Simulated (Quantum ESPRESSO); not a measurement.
# Dipole at the next field: Sc2NOF MXene, 1 layer

**Set-up.** Quantum ESPRESSO 7.5, PBE, GBRV ultrasoft; sawtooth field along the normal with dipole correction, ions clamped, threshold 1e-9 Ry; cell area 9.084 Å².

```
field (V/Å)  dipole (e Å a cell)
          0             −0.04368
        0.1             −0.01922
        0.2              0.00529
```

One more run was made and is withheld. What is the dipole at −0.2 V/Å, and what electrostatic thickness 4πα/A follows from the rows?

By hand: The slope is (0.00529 − (−0.04368))/0.2 = 0.2448 e Å²/V, so 4πα/A = 180.95 × 0.2448/9.084 = 4.88 Å. Linear response gives p = −0.04368 + 0.2448 × (−0.2) = −0.09265 e Å; a parabola through the three rows gives −0.09245.

**Check.** p = −0.09273 e Å. The line misses by 0.2 % of the induced dipole and the parabola by 0.6 %. The response is linear over this range.

**Limits.** Electrons alone respond; local and semilocal functionals tend to overscreen.

Measured cost of this study's runs, whether or not they are used above (Quantum ESPRESSO's pw.x, SCF, PBE, Sc2NOF, 5 atoms, k-mesh 12×12×1, cutoff 40 Ry): 4 runs, 40 to 56 s each, on 4 MPI ranks of Arm Neoverse V2, shared host.

[Logs are printed without paths, hosts, clocks, repeated set-up lines and the standing remarks that a program may print on its own settings, such as how far it seeks lower states.]
